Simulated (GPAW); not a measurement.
## GPAW run on Cd2S (P1, 3 atoms in the cell): self-consistent single point

Method: PBEsol, GPAW PAW datasets PBEsol (made by gpaw-setup) (plane waves; GPAW).

Input:

```python
from ase import Atoms
from ase.units import GPa
from gpaw import GPAW, PW, FermiDirac

atoms = Atoms(['Cd', 'Cd', 'S'],
              cell=[[3.962670, 0.000000, 0.000000],
                    [-1.981335, 3.431773, 0.000000],
                    [0.000000, 0.000000, 5.809190]],
              scaled_positions=[[0.641586, 0.333686, 0.566037],
                                [0.364374, 0.688798, 0.947037],
                                [0.327373, 0.644183, 0.364077]],
              pbc=True)

calc = GPAW(mode=PW(600),
            xc='PBEsol',
            kpts=(5, 5, 3),
            occupations=FermiDirac(0.0),
            nbands=-6,
            convergence={'density': 1e-05, 'bands': -4},
            symmetry={'symmorphic': False, 'tolerance': 0.0005},
            maxiter=120,
            txt='-')

atoms.calc = calc

energy = atoms.get_potential_energy()
print('Energy (eV):', round(energy, 6))
forces = atoms.get_forces()
print('Forces (eV/Ang):')
print(forces.round(5))
stress = atoms.get_stress()
print('Stress (GPa, Voigt):', (stress / GPa).round(4))
```

Log, with long lists cut:

```
Input parameters:
  convergence: {bands: -4,
                density: 1e-05}
  kpts: [5 5 3]
  maxiter: 120
  mode: {ecut: 600.0,
         name: pw}
  nbands: -6
  occupations: {fixmagmom: False,
                name: fermi-dirac,
                width: 0.0}
  symmetry: {symmorphic: False,
             tolerance: 0.0005}
  xc: PBEsol

species:
  Cd:
    name: Cadmium
    Z: 48.0
    valence: 12
    core: 36
    charge: 0.0
    file: Cd.PBEsol.gz

    # Using partial waves for Cd as LCAO basis

  S:
    name: Sulfur
    Z: 16.0
    valence: 6
    core: 10
    charge: 0.0
    file: S.PBEsol.gz

    # Using partial waves for S as LCAO basis

Reference energy: -315044.820029  # eV

Spin-paired calculation

Convergence criteria:
 Maximum [total energy] change in last 3 cyles: 0.0005 eV / valence electron
 Maximum integral of absolute [dens]ity change: 1e-05 electrons / valence electron
 Maximum integral of absolute [eigenst]ate change: 4e-08 eV^2 / valence electron
 Maximum number of scf [iter]ations: 120

Symmetries present (total): 1
Symmetries with fractional translations: 0
75 k-points: 5 x 5 x 3 Monkhorst-Pack grid
38 k-points in the irreducible part of the Brillouin zone
       k-points in crystal coordinates                weights
   0:     0.00000000    0.00000000    0.00000000          1/75
   1:     0.00000000    0.00000000    0.33333333          2/75
   2:     0.00000000    0.20000000   -0.33333333          2/75
   [... 7 lines left out ...]
          ...
  37:     0.40000000    0.40000000    0.33333333          2/75

Wave functions: Plane wave expansion
  Cutoff energy: 600.000 eV
  Number of coefficients (min, max): 2597, 2656
  Pulay-stress correction: 0.000000 eV/Ang^3 (de/decut=0.000000)

Occupation numbers: # Zero width

Eigensolver

Densities:
  Coarse grid: 24*24*35 grid
  Fine grid: 48*48*70 grid
  Total Charge: 0.000000

Density mixing:
  Method: separate
  Backend: pulay
  Linear mixing parameter: 0.05
  old densities: 5
  Damping of long wavelength oscillations: 50

Hamiltonian:
  XC and Coulomb potentials evaluated on a 48*48*70 grid
  External potential:
    NoExternalPotential

XC parameters: PBEsol with 2 nearest neighbor stencil

Number of atoms: 3
Number of atomic orbitals: 22
Number of bands in calculation: 21
Number of valence electrons: 30
Bands to converge: 17

Density initialized from atomic densities
  21 bands from LCAO basis set

Atomic positions and initial magnetic moments

Positions:
   0 Cd     1.881250    1.145135    3.288216    ( 0.0000,  0.0000,  0.0000)
   1 Cd     0.079154    2.363798    5.501518    ( 0.0000,  0.0000,  0.0000)
   2 S      0.020929    2.210690    2.114992    ( 0.0000,  0.0000,  0.0000)

Unit cell:
           periodic     x           y           z      points  spacing
  1. axis:    yes    3.962670    0.000000    0.000000    24     0.1430
  2. axis:    yes   -1.981335    3.431773    0.000000    24     0.1430
  3. axis:    yes    0.000000    0.000000    5.809190    35     0.1660

  Lengths:   3.962670   3.962670   5.809190
  Angles:   90.000000  90.000000 119.999999

Effective grid spacing dv^(1/3) = 0.1577

     iter     time        total  log10-change:
                         energy   eigst   dens
iter:   1 --:--:--    -8.228332   +0.15
iter:   2 --:--:--    -8.076478   -1.05  -1.26
iter:   3 --:--:--    -7.602586   -1.25  -1.30
iter:   4 --:--:--    -7.605029   -2.81  -1.60
iter:   5 --:--:--    -7.586904   -2.25  -1.59
iter:   6 --:--:--    -7.580950   -3.39  -2.24
iter:   7 --:--:--    -7.578577c  -3.15  -2.44
iter:   8 --:--:--    -7.578503c  -4.37  -2.90
iter:   9 --:--:--    -7.578483c  -5.04  -3.03
iter:  10 --:--:--    -7.578437c  -4.45  -3.10
iter:  11 --:--:--    -7.578429c  -5.52  -3.66
iter:  12 --:--:--    -7.578419c  -6.42  -3.68
iter:  13 --:--:--    -7.578407c  -5.57  -3.73
iter:  14 --:--:--    -7.578407c  -6.71  -4.02
iter:  15 --:--:--    -7.578406c  -6.53  -4.06
iter:  16 --:--:--    -7.578406c  -6.71  -4.23
iter:  17 --:--:--    -7.578406c  -7.89c -4.67
iter:  18 --:--:--    -7.578406c  -8.55c -4.82
iter:  19 --:--:--    -7.578406c  -8.03c -4.93
iter:  20 --:--:--    -7.578406c  -8.18c -5.00c

Converged after 20 iterations.

Dipole moment: (-1.060569, 0.665878, 7.923701) |e|*Ang

Energy contributions relative to reference atoms: (reference = -315044.820029)

Kinetic:        +17.780190
Potential:      -15.683537
External:        +0.000000
XC:              -9.922775
Entropy (-ST):   +0.000000
Local:           +0.247716
SIC:             +0.000000
--------------------------
Free energy:     -7.578406
Extrapolated:    -7.578406

Showing only first 2 kpts
 Kpt  Band  Eigenvalues  Occupancy
  0    13      3.07032    2.00000
  0    14      3.24185    2.00000
  0    15      6.94669    0.00000
  0    16      8.93997    0.00000

  1    13      3.14488    2.00000
  1    14      3.28286    2.00000
  1    15      5.87411    0.00000
  1    16      8.66091    0.00000

Fermi level: 4.28081

Gap: 1.058 eV
Transition (v -> c):
  (s=0, k=22, n=14, [0.20, 0.40, 0.33]) -> (s=0, k=5, n=15, [0.00, 0.40, -0.33])
Direct/indirect transitions are different
Direct gap: 1.215 eV
Transition at: (s=0, k=20, n=14, [0.20, 0.40, -0.33])
Energy (eV): -7.578406

Forces in eV/Ang:
  0 Cd    0.57578   -0.39656    0.41711
  1 Cd    0.03728    0.07682   -0.65482
  2 S    -0.61297    0.31969    0.23561

Stress tensor:
     0.008935     0.006161    -0.007968
     0.006161     0.021274     0.002643
    -0.007968     0.002643     0.008495
Stress (GPa, Voigt): [ 1.4316  3.4084  1.361   0.4235 -1.2766  0.9872]
```

The run converged in 20 iterations. GPAW prints stress with tension positive.

The starting cell comes from a database of computed structures (which also holds hypothetical and non-ambient phases and stackings), without a prior relaxation at this level. Its atoms were displaced at random from the sites of space group no. 156.

Cost on one core of a shared machine: roughly 60 s.
